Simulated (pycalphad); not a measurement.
# Effect of Cu content in Zn-Cu

CALPHAD calculation (pycalphad, COST 507 light-alloy database (1999)), 1 atm. No gas phase is included, though pure Zn would boil below 925 °C. The data set is of 1999 and partly superseded. Phase fractions are per mole of atoms. Kinetics are ignored, which matters at the lower temperatures.

| alloy | liquidus (°C) | first solid | solidus (°C) | phases at 137 °C |
|---|---|---|---|---|
| Zn-16.6Cu (at.%) | 665 | bcc | 518 | hcp 1.00 |
| Zn-49.8Cu (at.%) | 866 | bcc | 857 | ordered bcc (B2) 1.00 |
| Zn-66.4Cu (at.%) | 925 | fcc | 902 | fcc 0.88, ordered bcc (B2) 0.12 |

In Cu-Zn the hcp model also describes the ε phase near CuZn₄.
